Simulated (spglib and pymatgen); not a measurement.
## Ce₁₂(ReC₃)₅: a form to analyse

Space group P-62m (No. 189); a = 10.8451 Å, b = 10.8451 Å, c = 5.2142 Å, α = 90.00°, β = 90.00°, γ = 120.00°

```json
[
 {"atom": "Ce", "site": "6j", "symmetry": "m..", "x": "0.2731", "y": "0.4630", "z": "0.0000"},
 {"atom": "Ce", "site": "3g", "symmetry": "m2m", "x": "0.5735", "y": "0.5735", "z": "0.5000"},
 {"atom": "Ce", "site": "3g", "symmetry": "m2m", "x": "0.2090", "y": "0.2090", "z": "0.5000"},
 {"atom": "Re", "site": "3f", "symmetry": "m2m", "x": "0.0000", "y": "0.1508", "z": "0.0000"},
 {"atom": "Re", "site": "2d", "symmetry": "-6..", "x": "0.3333", "y": "0.6667", "z": "0.5000"},
 {"atom": "C", "site": "6k", "symmetry": "m..", "x": "0.2805", "y": "0.4652", "z": "0.5000"},
 {"atom": "C", "site": "3f", "symmetry": "m2m", "x": "0.0000", "y": "0.3286", "z": "0.0000"},
 {"atom": "C", "site": "3f", "symmetry": "m2m", "x": "0.0000", "y": "0.4535", "z": "0.0000"},
 {"atom": "C", "site": "3f", "symmetry": "m2m", "x": "0.2153", "y": "0.2153", "z": "0.0000"}
]
```

### Question
List the spots of the zero-order Laue zone for the beam along [112].

### Answer
one of each Friedel pair, out to 0.54 1/Å (kinematic intensities, thin crystal, no double diffraction; above 0.5 % of the strongest):

```json
[
 {"hkl": "2 -2 0", "g (1/Å)": "0.213", "d (Å)": "4.696", "I (%)": "1.8"},
 {"hkl": "2 0 -1", "g (1/Å)": "0.287", "d (Å)": "3.489", "I (%)": "4.4"},
 {"hkl": "0 2 -1", "g (1/Å)": "0.287", "d (Å)": "3.489", "I (%)": "4.4"},
 {"hkl": "3 -3 0", "g (1/Å)": "0.319", "d (Å)": "3.131", "I (%)": "4.0"},
 {"hkl": "3 -1 -1", "g (1/Å)": "0.341", "d (Å)": "2.934", "I (%)": "100"},
 {"hkl": "1 -3 1", "g (1/Å)": "0.341", "d (Å)": "2.934", "I (%)": "100"},
 {"hkl": "4 -2 -1", "g (1/Å)": "0.416", "d (Å)": "2.406", "I (%)": "39"},
 {"hkl": "2 -4 1", "g (1/Å)": "0.416", "d (Å)": "2.406", "I (%)": "39"},
 {"hkl": "4 -4 0", "g (1/Å)": "0.426", "d (Å)": "2.348", "I (%)": "47"},
 {"hkl": "5 -3 -1", "g (1/Å)": "0.502", "d (Å)": "1.991", "I (%)": "4.8"},
 {"hkl": "3 -5 1", "g (1/Å)": "0.502", "d (Å)": "1.991", "I (%)": "4.8"},
 {"hkl": "2 2 -2", "g (1/Å)": "0.532", "d (Å)": "1.879", "I (%)": "29"},
 {"hkl": "5 -5 0", "g (1/Å)": "0.532", "d (Å)": "1.878", "I (%)": "34"},
 {"hkl": "3 1 -2", "g (1/Å)": "0.543", "d (Å)": "1.843", "I (%)": "67"},
 {"hkl": "1 3 -2", "g (1/Å)": "0.543", "d (Å)": "1.843", "I (%)": "67"}
]
```

Structure: Materials Project mp-1203675, relaxed with DFT. By spglib and pymatgen, symprec 0.01 Å.
